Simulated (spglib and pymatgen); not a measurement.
Space group Pmmn, origin choice 1 (No. 59); a = 4.1708 Å, b = 5.2110 Å, c = 4.5412 Å, α = β = γ = 90.00°

| atom | site | symmetry | x | y | z |
|---|---|---|---|---|---|
| Cu | 2b | mm2 | 0.0000 | 0.5000 | 0.1633 |
| Cu | 4e | m.. | 0.0000 | 0.2517 | 0.6629 |
| Ge | 2a | mm2 | 0.0000 | 0.0000 | 0.1751 |

### Question
Do the factor-group analysis of the Γ-point phonons.

### Answer
Point group mmm, 8 atoms in the primitive cell, 24 modes. Γ = 4Ag + B1g + 3B2g + 4B3g + Au + 4B1u + 4B2u + 3B3u. Acoustic: B1u + B2u + B3u. IR active: 3B1u + 3B2u + 2B3u. Raman active: 4Ag + B1g + 3B2g + 4B3g. Silent: Au. (Labels as in phonopy's character tables, standard setting.)

### Question
Which tensor components does the point group allow?

### Answer
| Property | Result |
|---|---|
| Point group | mmm |
| Centre of inversion | yes |
| Chiral (Sohncke) group | no |
| Spontaneous polarisation | forbidden |
| Dielectric tensor | 3 independent; non-zero ε11, ε22, ε33 |
| Piezoelectric tensor | all zero |
| Elastic tensor | 9 independent; non-zero C11, C12, C13, C22, C23, C33, C44, C55, C66 |

(Cartesian frame: a along x, b in the xy plane; Voigt indices.)

Coordinates from mp-19724 of the Materials Project (computed, not measured). By spglib and pymatgen, symprec 0.01 Å.
